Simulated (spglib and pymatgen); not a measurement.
Simulated powder pattern, Fe Kα, λ = 1.93735 Å (kinematic, ideal powder, no thermal factors, no anomalous dispersion; the 14 strongest lines at most, above 1 %, up to 2θ = 90°):

```
2θ (°)  I/Imax (%)
------  ----------
25.21           50
25.34           44
44.39           69
44.41           69
51.76           48
55.24          100
55.28           82
55.43           86
55.47           97
58.82           44
58.88           63
59.32           56
59.38           47
75.70           56
```

**Question.** Which structure gives this pattern?
A) ZnGa11Co4, P2/m (No. 10), a = 6.1813 Å, b = 6.3145 Å, c = 6.2408 Å, α = γ = 90.00°, β = 90.09°
B) Dy2GaCo2, Immm (No. 71), a = 4.0952 Å, b = 5.3284 Å, c = 8.2913 Å, α = β = γ = 90.00°
C) ZnCo3C, Pm-3m (No. 221), a = b = c = 3.7270 Å, α = β = γ = 90.00°
D) CeZnGa, P6₃/mmc (No. 194), a = b = 4.4724 Å, c = 7.4637 Å, α = β = 90.00°, γ = 120.00°

**Answer.** A, ZnGa11Co4, P2/m (No. 10), a = 6.1813 Å, b = 6.3145 Å, c = 6.2408 Å, α = γ = 90.00°, β = 90.09°

Other candidates: Dy2GaCo2, DFT-relaxed, Materials Project mp-1206476; ZnCo3C, DFT-relaxed, Materials Project mp-10271; CeZnGa, DFT-relaxed, Materials Project mp-1018671.

The structure is the DFT-relaxed one (GGA, GGA+U or r2SCAN) of Materials Project entry mp-1215609. By spglib and pymatgen, symprec 0.01 Å.
